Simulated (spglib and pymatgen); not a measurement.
Nd$_{3}$TaO$_{7}$: a form to analyse

```cif
data_Nd12O28Ta4
_chemical_formula_sum 'Nd12 Ta4 O28'
_space_group_name_H-M_alt 'Cmcm'
_space_group_IT_number 63
_space_group_name_Hall '-C 2c 2'
_cell_length_a 7.63992
_cell_length_b 10.86746
_cell_length_c 7.69913
_cell_angle_alpha 90.000
_cell_angle_beta 90.000
_cell_angle_gamma 90.000
loop_
_space_group_symop_operation_xyz
  'x, y, z'
  '-x, -y, -z'
  '-x, -y, z+1/2'
  'x, y, -z+1/2'
  'x, -y, -z'
  '-x, y, z'
  '-x, y, -z+1/2'
  'x, -y, z+1/2'
  'x+1/2, y+1/2, z'
  '-x+1/2, -y+1/2, -z'
  '-x+1/2, -y+1/2, z+1/2'
  'x+1/2, y+1/2, -z+1/2'
  'x+1/2, -y+1/2, -z'
  '-x+1/2, y+1/2, z'
  '-x+1/2, y+1/2, -z+1/2'
  'x+1/2, -y+1/2, z+1/2'
loop_
_atom_site_label
_atom_site_type_symbol
_atom_site_symmetry_multiplicity
_atom_site_Wyckoff_symbol
_atom_site_fract_x
_atom_site_fract_y
_atom_site_fract_z
_atom_site_occupancy
Nd1 Nd 4 b 0.00000 0.50000 0.00000 1
Nd2 Nd 8 g 0.26744 0.26816 0.25000 1
Ta1 Ta 4 a 0.00000 0.00000 0.00000 1
O1 O 4 c 0.00000 0.05740 0.75000 1
O2 O 4 c 0.00000 0.63453 0.25000 1
O3 O 4 c 0.00000 0.37053 0.25000 1
O4 O 16 h 0.19127 0.12203 0.02950 1
```

Q: Compute the powder pattern for Fe Kα radiation (λ = 1.93735 Å).

A: Simulated powder pattern, Fe Kα, λ = 1.93735 Å (kinematic, ideal powder, no thermal factors, no anomalous dispersion; the 30 strongest lines at most, above 1 %, up to 2θ = 90°):

```json
[
 {"2θ (°)": "17.83", "d (Å)": "6.250", "I/Imax (%)": "3.6", "hkl": "(110)"},
 {"2θ (°)": "20.54", "d (Å)": "5.434", "I/Imax (%)": "1.7", "hkl": "(020)"},
 {"2θ (°)": "23.03", "d (Å)": "4.852", "I/Imax (%)": "2.0", "hkl": "(111)"},
 {"2θ (°)": "25.21", "d (Å)": "4.439", "I/Imax (%)": "2.7", "hkl": "(021)"},
 {"2θ (°)": "34.38", "d (Å)": "3.278", "I/Imax (%)": "2.1", "hkl": "(112)"},
 {"2θ (°)": "35.92", "d (Å)": "3.141", "I/Imax (%)": "98", "hkl": "(022)"},
 {"2θ (°)": "36.12", "d (Å)": "3.125", "I/Imax (%)": "100", "hkl": "(220)"},
 {"2θ (°)": "41.78", "d (Å)": "2.717", "I/Imax (%)": "22", "hkl": "(040)"},
 {"2θ (°)": "41.86", "d (Å)": "2.712", "I/Imax (%)": "47", "hkl": "(202)"},
 {"2θ (°)": "44.43", "d (Å)": "2.562", "I/Imax (%)": "1.9", "hkl": "(041)"},
 {"2θ (°)": "48.46", "d (Å)": "2.360", "I/Imax (%)": "1.5", "hkl": "(311)"},
 {"2θ (°)": "49.34", "d (Å)": "2.321", "I/Imax (%)": "1.4", "hkl": "(023)"},
 {"2θ (°)": "54.16", "d (Å)": "2.128", "I/Imax (%)": "3.6", "hkl": "(241)"},
 {"2θ (°)": "55.42", "d (Å)": "2.083", "I/Imax (%)": "1.6", "hkl": "(330)"},
 {"2θ (°)": "57.59", "d (Å)": "2.011", "I/Imax (%)": "1.7", "hkl": "(331)"},
 {"2θ (°)": "60.43", "d (Å)": "1.925", "I/Imax (%)": "16", "hkl": "(004)"},
 {"2θ (°)": "60.63", "d (Å)": "1.919", "I/Imax (%)": "54", "hkl": "(242)"},
 {"2θ (°)": "60.95", "d (Å)": "1.910", "I/Imax (%)": "13", "hkl": "(400)"},
 {"2θ (°)": "65.81", "d (Å)": "1.783", "I/Imax (%)": "1.1", "hkl": "(313)"},
 {"2θ (°)": "66.65", "d (Å)": "1.763", "I/Imax (%)": "2.0", "hkl": "(061)"},
 {"2θ (°)": "70.60", "d (Å)": "1.676", "I/Imax (%)": "1.6", "hkl": "(243)"},
 {"2θ (°)": "72.46", "d (Å)": "1.639", "I/Imax (%)": "41", "hkl": "(224)+(062)"},
 {"2θ (°)": "72.58", "d (Å)": "1.637", "I/Imax (%)": "12", "hkl": "(260)"},
 {"2θ (°)": "72.82", "d (Å)": "1.632", "I/Imax (%)": "25", "hkl": "(422)"},
 {"2θ (°)": "74.47", "d (Å)": "1.601", "I/Imax (%)": "2.2", "hkl": "(261)"},
 {"2θ (°)": "76.16", "d (Å)": "1.571", "I/Imax (%)": "9.4", "hkl": "(044)"},
 {"2θ (°)": "76.62", "d (Å)": "1.563", "I/Imax (%)": "9.6", "hkl": "(440)"},
 {"2θ (°)": "81.45", "d (Å)": "1.485", "I/Imax (%)": "1.3", "hkl": "(511)"},
 {"2θ (°)": "89.17", "d (Å)": "1.380", "I/Imax (%)": "1.1", "hkl": "(263)"}
]
```

The structure is the DFT-relaxed one (GGA, GGA+U or r2SCAN) of Materials Project entry mp-31417. Analysis: spglib and pymatgen, 0.01 Å.
